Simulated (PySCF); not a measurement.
Gas-phase reaction: InH3 + 3 Br2 = InBr3 + 3 HBr

Computed with PySCF (xtb for GFN2) and rigid-rotor harmonic-oscillator thermochemistry at 1 bar. † marks an energy on the PBE0/def2-TZVP geometry and frequencies; other levels use their own. CCSD(T) freezes the core. All species are closed-shell singlets. In: scalar-relativistic def2 core potential, no spin-orbit coupling. Br: all electrons, no relativistic terms. InH3: computed as isolated molecules; such fragments, hydroxides, amides, oligomers or adducts are transient or little studied in the gas. CCSD(T) isn't extrapolated to the basis-set limit.

GFN2-xTB gives ΔH°(298 K) = -502 kJ.

Problem. What do CCSD(T)/def2-SVP†, M06-2X/def2-TZVP†, PBE0/def2-SVP† give?

Solution. CCSD(T)/def2-SVP†: -724 kJ; M06-2X/def2-TZVP†: -690 kJ; PBE0/def2-SVP†: -677 kJ. For scale, ΔH°(298 K) is -502 kJ at this level, -655 kJ at ωB97M-V/def2-TZVP†, and runs from -764 to -502 kJ over the 18 levels computed († marks an energy on the PBE0/def2-TZVP geometry).
